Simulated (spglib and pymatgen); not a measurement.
The cell below is in an arbitrary setting: basis, origin, orientation and order of atoms are not standard.

```cif
data_K4Ni2O4
_chemical_formula_sum 'K4 Ni2 O4'
_space_group_name_H-M_alt 'P 1'
_space_group_IT_number 1
_cell_length_a 3.92367
_cell_length_b 13.33026
_cell_length_c 3.92367
_cell_angle_alpha 90.000
_cell_angle_beta 90.000
_cell_angle_gamma 107.118
loop_
_space_group_symop_operation_xyz
  'x, y, z'
loop_
_atom_site_label
_atom_site_type_symbol
_atom_site_fract_x
_atom_site_fract_y
_atom_site_fract_z
_atom_site_occupancy
K1 K 0.74091 0.06496 0.01777 1
K2 K 0.74091 0.56496 0.51777 1
K3 K 0.04973 0.87378 0.51777 1
K4 K 0.04973 0.37378 0.01777 1
Ni1 Ni 0.39532 0.71937 0.01777 1
Ni2 Ni 0.39532 0.21937 0.51777 1
O1 O 0.26261 0.08666 0.51777 1
O2 O 0.52803 0.85208 0.01777 1
O3 O 0.26261 0.58666 0.01777 1
O4 O 0.52803 0.35208 0.51777 1
```

**Question.** Reduce this cell to its standard setting and name the space group.

**Answer.** Tetragonal, point group 4/mmm, Pearson symbol tI10; the primitive cell holds 5 atoms. Sites, in one of the equivalent choices of origin:

Space group I4/mmm (No. 139); a = b = 3.924 Å, c = 12.740 Å, α = β = γ = 90.00°

```json
[
 {"atom": "K", "site": "4e", "symmetry": "4mm", "x": "0.0000", "y": "0.0000", "z": "0.3456"},
 {"atom": "Ni", "site": "2a", "symmetry": "4/mmm", "x": "0.0000", "y": "0.0000", "z": "0.0000"},
 {"atom": "O", "site": "4e", "symmetry": "4mm", "x": "0.0000", "y": "0.0000", "z": "0.1327"}
]
```

Structure: Materials Project mp-19252, relaxed with DFT. (spglib and pymatgen; tolerance 0.01 Å.)
